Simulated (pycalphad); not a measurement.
Source of the numbers: pycalphad with the COST 507 light-alloy database (1999); pressure 1 atm. No gas phase is included, though pure Zn would boil below 1275 K. The data set is of 1999 and partly superseded. Amounts are mole fractions of atoms.

Question: Give the equilibrium state of Cu-19Zn (at.%) at 1275 K.

Answer: 
```
T = 1275.00 K, P = 101325 Pa, N = 1 mol of atoms
G = -77192 J/mol, H = 32274 J/mol, S = 85.86 J/(mol K)  (SER reference)
chemical potentials (J/mol): Cu -67692, Zn -117691
phase             fraction      x(Cu)      x(Zn)
LIQUID              0.8632     0.8047     0.1953
FCC_A1              0.1368     0.8437     0.1563
```

FCC_A1 is fcc.
